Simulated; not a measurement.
# S on Pt(111): change of the work function, part 3 of 3

How does S on the fcc site change the work function of Pt(111) as the layer fills?

Plane-wave DFT, PBE, built-in PAW.

So far, work function, upper face (eV): step 2 (the clean slab) 5.70; step 3 (17 atoms, coverage 0.25 ML, cell 2x2) 5.02.

### 4. Adsorbate added, k-mesh 12×12×1, coverage 1 ML

System of this step: Pt4S (S/Pt(111)). The cell holds 5 atoms: 4 Pt and 1 S. Cell: a = 2.772 Å, b = 2.772 Å, c = 26.803 Å, α = 90.0°, β = 90.0°, γ = 60.0°. Vacuum lies along c.

Another coverage, to see how the dipoles act on each other as their distance changes.

Input file input.yaml:

```yaml
crystal:
  lattice:
    - [2.7718585823, 0.0, 0.0]
    - [1.3859292911, 2.4004999479, 0.0]
    - [0.0, 0.0, 26.8030568336]
  atoms:
    - { symbol: Pt, position: [0.0, 0.0, 0.3357825958] }
    - { symbol: Pt, position: [0.3333333333, 0.3333333333, 0.420221213] }
    - { symbol: Pt, position: [0.6666666667, 0.6666666667, 0.5062845127] }
    - { symbol: Pt, position: [0.0, 0.0, 0.5934208771] }
    - { symbol: S, position: [0.3333333333, 0.3333333333, 0.6642174042] }
kpoints:
  mp_grid: { grid: [12, 12, 1] }
hamiltonian:
  xc: pbe
scf:
  occupations: { method: fermi_dirac, width: 0.1 }
  convergence: { dr2_threshold: 1.0e-08 }
efield:
  axis: 3
  dipole_correction: true
  ramp_position: 0.97
  ramp_width: 0.06
relax:
  f_tol: 0.02
  max_steps: 60
  constraints: [{ sites: [0, 1] }]
output:
  write_potential: true
  write_density: true
  volumetric_format: npy
```

Run with:

```console
$ dft run input.yaml --threads 4 --pin off --max-ram 6144MiB --backend cpu --events-out ev --progress --plain --runs-dir out
```

Numbers of over 12 decimals in the logs are rounded to 6 here.

What it wrote:

```text
[...]
Crystal: 5 atoms, lattice volume = 178.343 Å³
Basis set: ecut = 420 eV, 3497 PW (Γ), exchange–correlation on 40×40×360 points (8 copies of the dense FFT grid, shifted against one another)
Bands: 47, of which v1, the nominal top of the filled ones, is band 39 counted from 1 (38 counted from 0)
Symmetry: 6 space group operations
[...]
k-points: 19 of 144 (time reversal used)
[...]
SCF iter   1: F=—  HF=-50992.785068 eV  |F-HF|=—  |Δ(HF+E_count)|=         —  Δρ=1.08e-2  dr2=2.39e0  ethr=1.77e-3  p=0.025 e·Å  D=2.58e-2 V/Å  ΔV_dip=-0.69 eV  dr2_dipole=3.15e-1  V_vac-E_F(+/−)=4.55/5.25 eV  ⟨swp⟩=9.1  Hψ=4277  notcnv=0  defer=7
[...]
SCF iter  11: F=-50992.731593 eV  HF=-50992.731593 eV  |F-HF|=1.19e-9  |Δ(HF+E_count)|=   3.04e-8  Δρ=6.62e-7  dr2=2.50e-9  ethr=1.28e-11  p=0.043 e·Å  D=4.32e-2 V/Å  ΔV_dip=-1.16 eV  dr2_dipole=6.11e-10  V_vac-E_F(+/−)=4.53/5.69 eV  ⟨swp⟩=10.1  Hψ=6460  notcnv=0
SCF 1 converged in 11 iterations: F = -50992.731593 eV  dr2 = 2.50e-9
[...]
relax step   1: F+E_penalty+E_count = -50992.73159350 eV  Δ(F+E_penalty+E_count) = +0.000e0 eV  max|allowed force component| = 1.051e-1 eV/Å  Δτ_max = 0.0000 Å  (11 SCF iters, accepted)
[...]
SCF iter  10: F=-50992.731950 eV  HF=-50992.731950 eV  |F-HF|=4.58e-9  |Δ(HF+E_count)|=   3.28e-8  Δρ=1.00e-6  dr2=4.72e-9  ethr=1.28e-11  p=0.043 e·Å  D=4.38e-2 V/Å  ΔV_dip=-1.17 eV  dr2_dipole=1.20e-10  V_vac-E_F(+/−)=4.53/5.71 eV  ⟨swp⟩=9.9  Hψ=6256  notcnv=0
SCF 2 converged in 10 iterations: F = -50992.731950 eV  dr2 = 4.72e-9
relax step   2: F+E_penalty+E_count = -50992.73194989 eV  Δ(F+E_penalty+E_count) = -3.564e-4 eV  max|allowed force component| = 8.078e-2 eV/Å  Δτ_max = 0.0954 Å  (10 SCF iters, accepted)
SCF iter   1: F=—  HF=-50992.736543 eV  |F-HF|=—  |Δ(HF+E_count)|=         —  Δρ=3.45e-3  dr2=1.21e-2  ethr=1.23e-4  p=0.043 e·Å  D=4.38e-2 V/Å  ΔV_dip=-1.17 eV  dr2_dipole=5.14e-4  V_vac-E_F(+/−)=4.52/5.70 eV  ⟨swp⟩=4.7  Hψ=2413  notcnv=0  defer=12
[...]
SCF iter  10: F=-50992.734927 eV  HF=-50992.734927 eV  |F-HF|=2.34e-9  |Δ(HF+E_count)|=   1.29e-8  Δρ=7.76e-7  dr2=1.84e-9  ethr=1.28e-11  p=0.043 e·Å  D=4.35e-2 V/Å  ΔV_dip=-1.17 eV  dr2_dipole=1.74e-12  V_vac-E_F(+/−)=4.53/5.70 eV  ⟨swp⟩=9.7  Hψ=5966  notcnv=0
SCF 3 converged in 10 iterations: F = -50992.734927 eV  dr2 = 1.84e-9
relax step   3: F+E_penalty+E_count = -50992.73492664 eV  Δ(F+E_penalty+E_count) = -2.977e-3 eV  max|allowed force component| = 5.922e-3 eV/Å  Δτ_max = 0.0494 Å  (10 SCF iters, accepted)
[...]
SCF converged after 10 iterations
Free energy (F): -50992.734927 eV
[...]
Internal energy: -50992.525360 eV  (E = F + TS)
E sigma→0 (E₀):  -50992.630143 eV
Entropy (-TS):   -0.209566 eV (-41.913 meV/atom)
Fermi energy:    5.845028 eV
Dipole field:    D = 0.043491 V/Å  (p = 0.042864 e·Å, saw-weighted, corrected)
Work function:   Φ+ = 4.5326 eV   Φ− = 5.6983 eV
[...]
--- Forces (eV/Å), atoms counted from 1 ---
  atom   1  Pt     0.00000000    -0.00000000    -0.53994117
  atom   2  Pt    -0.00000000     0.00000000     0.53162391
  atom   3  Pt    -0.00000000     0.00000000     0.00441688
  atom   4  Pt     0.00000000    -0.00000000     0.00592207
  atom   5  S      0.00000000    -0.00000000    -0.00201672
  max |Σ_I F_I| component: 4.98e-6 eV/Å
--- Band table (eV; the first three rows and the last of 19) ---
  k-point 0: bands = [... 35 lower, 4.3474, 4.3474, 4.8731, 4.8731, 5.7003, 5.7003, 5.9244, 8.2200, ... 4 higher]
  k-point 1: bands = [... 35 lower, 4.2900, 4.2970, 4.7604, 4.8796, 5.3951, 5.7101, 7.0126, 7.4995, ... 4 higher]
  k-point 2: bands = [... 35 lower, 3.9135, 4.2296, 4.6268, 4.8703, 5.7279, 5.8086, 6.4303, 7.7351, ... 4 higher]
  k-point 18: bands = [... 35 lower, 4.9750, 5.3639, 5.4401, 5.5134, 6.7981, 10.0951, 10.5130, 10.8772, ... 4 higher]
--- Relaxed structure (3 steps of the walk, 3 accepted, 0 SCFs on fresh bases) ---
  F+E_penalty+E_count = -50992.73492664 eV   max|allowed force component| = 5.922e-3 eV/Å
  atoms:
[...]
- { symbol: Pt, position: [0.333333, 0.333333, 0.420221213] }
    - { symbol: Pt, position: [0.666667, 0.666667, 0.507221] }
[...]
- { symbol: S, position: [0.333333, 0.333333, 0.665933] }
```

It took 6.9 s on 4 threads of Intel Xeon 6975P-C (Granite Rapids), shared host; peak memory 0.59 GiB; 26 s of CPU time.

Step by step:

| step | energy less that of the first step (eV) | largest force component (eV/Å) |
| --- | --- | --- |
| 1 | 0.0000 | 0.1051 |
| 2 | -0.0004 | 0.0808 |
| 3 | -0.0033 | 0.0059 |

Forces are held to the 6 operations that the run works with; a distortion that breaks them can't arise in this run.

The atoms that moved most (Å):

| atom | dx | dy | dz | length |
| --- | --- | --- | --- | --- |
| Pt4 | 0.000 | 0.000 | 0.046 | 0.046 |
| S5 | 0.000 | 0.000 | 0.046 | 0.046 |
| Pt3 | 0.000 | 0.000 | 0.025 | 0.025 |

Final coordinates:

```
Pt S
1.0
     2.77186    0.00000    0.00000
     1.38593    2.40050    0.00000
     0.00000    0.00000   26.80306
Pt S
4 1
Direct
  0.00000 0.00000 0.33578
  0.33333 0.33333 0.42022
  0.66667 0.66667 0.50722
  0.00000 0.00000 0.59514
  0.33333 0.33333 0.66593
```

Numbers from this step:

```
energy at zero smearing        : -50992.6301 eV
work function, upper face      : 4.533 eV
work function, lower face      : 5.698 eV
dipole along the normal        : 0.04286 e·Å
step between the vacuum levels : -1.166 eV
```

Running mean over 2.263 Å of the planar mean; the ramp of the sawtooth is left out. Electron's electrostatic potential energy less the Fermi level against z:

z (Å), electron's electrostatic potential energy less the Fermi level (eV) and a bar from the least value:
```
        4        5.7 ##############################
        5        5.7 ##############################
        6        5.6 ##############################
        7        4.6 ############################
        8       -5.0 #############
        9      -11.6 ###
       10      -12.0 ##
       11      -12.1 ##
       12      -11.6 ###
       13      -11.7 ##
       14      -11.9 ##
       15      -11.4 ###
       16      -13.2 
       17      -12.5 #
       18       -6.2 ###########
       19       -0.6 ####################
       20        4.2 ############################
       21        4.5 ############################
       22        4.5 ############################
       23        4.5 ############################
```

The relaxation took 3 steps and lowered the energy by 0.0033 eV; the largest force on the free atoms ends at 0.0059 eV/Å.

The covered face has 4.53 eV, -1.17 eV against the clean one; the bare back face has moved by +0.03 eV, a measure of how thin the slab is.

### 5. Work function against coverage

This step: plane-wave DFT, PBE, built-in PAW; work function against coverage.

The runs are now put side by side.

This step gave:

```
work function of the clean face     : 5.703 eV
largest change of the work function : -1.170 eV
```

Work function of the covered face against coverage:

| coverage (adsorbates/nm²) | work function of the covered face (eV) |
| --- | --- |
| 0.00 | 5.70 |
| 3.76 | 5.02 |
| 15.03 | 4.53 |

The dipole per adsorbate comes from the change of the cell's dipole. Coverage, by row:

| coverage (1/nm²) | coverage (ML) | work function (eV) | change (eV) | dipole per adsorbate, positive end outwards (debye) | mean height of the added atoms over the highest substrate atom (Å) |
| --- | --- | --- | --- | --- | --- |
| 3.757 | 0.25 | 5.023 | -0.6798 | 0.489 | 1.56 |
| 15.03 | 1 | 4.533 | -1.17 | 0.211 | 1.897 |

### 6. Summary of results

```json
{
 "work function of the clean face": "5.70 eV",
 "work function at 0.25 ML": "5.02 eV",
 "work function at 1 ML": "4.53 eV",
 "dipole per adsorbate at 0.25 ML, positive end outwards": "0.49 D"
}
```

**Reading.** S lowers the work function of Pt(111) at the lowest coverage, by 0.68 eV: the adsorbate layer has its positive end outwards. An electronegative adsorbate that lowers the work function shows that charge transfer alone doesn't fix the sign: the pushed-back electron tail of the metal and the adsorbate's own polarisation count too. At the highest coverage the adsorbates are pressed to about 2.8 Å, closer than unbonded atoms of this kind usually come, so a real layer may not reach it. The slab has 4 layers, at the tabulated experimental lattice constant, one starting site was run, and quantum-size effects of a slab this thin can reach one or two tenths of an eV.

[Logs are printed without paths, hosts, clocks, repeated set-up lines and the standing remarks that a program may print on its own settings, such as how far it seeks lower states.]

[Hosts, paths, dates, database ids (printed as entryN), source tags and the programs' standing remarks are cut or masked in the printed files.]

[Maps of the electrostatic potential energy from the program leave out the sawtooth potential of an applied field or a dipole correction, so their vacuum need not be flat; planar profiles and work functions include it.]
